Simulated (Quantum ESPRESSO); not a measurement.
Quadrupole interaction in Cs2NaTlCl6

```
Cs2NaTlCl6
1.0
    0.00000     5.44017     5.44017
    5.44017     0.00000     5.44017
    5.44017     5.44017     0.00000
Cs Na Tl Cl
2 1 1 6
Direct
  0.75000   0.75000   0.75000
  0.25000   0.25000   0.25000
  0.50000   0.50000   0.50000
  0.00000   0.00000   0.00000
  0.75829   0.24171   0.24171
  0.24171   0.75829   0.75829
  0.24171   0.75829   0.24171
  0.75829   0.24171   0.75829
  0.24171   0.24171   0.75829
  0.75829   0.75829   0.24171
```
The cell comes from the Materials Project (a computed structure). It is Cs2NaTlCl6 in Fm-3m; whether this form has been observed was not checked. Stability against distortions was not tested.

Principal values are ordered |Vxx| ≤ |Vyy| ≤ |Vzz|, η = (Vxx − Vyy)/Vzz, and C_Q = eQVzz/h is given by its size. Cores are frozen. Against all-electron runs on small test molecules, this scheme's |Vzz| missed by −3 to −9 % on Cl.

Quadrupole moments taken as inputs (sizes, barn, from the tables of PySCF and pymatgen): ¹³³Cs 0.00343, ²³Na 0.104, ³⁵Cl 0.0817.

**Question.** What do the calculations give at each independent site (field gradients by PBE PAW (JTH datasets; density from pw.x of a modified build of Quantum ESPRESSO, gradients reconstructed from it by a script), 30 Ha, k-mesh 4×4×4 through Γ)?

**Answer.** 
| site | site symmetry | Vzz (10²¹ V/m²) | η_Q | ∣C_Q∣ (MHz) |
|---|---|---|---|---|
| Cs (atoms 1, 2) | -43m | 0 | – | 0 (¹³³Cs) |
| Na (atom 3) | m-3m | 0 | – | 0 (²³Na) |
| Tl (atom 4) | m-3m | 0 | – | – |
| Cl (atoms 5, 6, 7, 8, 9, 10) | 4mm | 14.45 | 0.00 | 28.5 (³⁵Cl) |
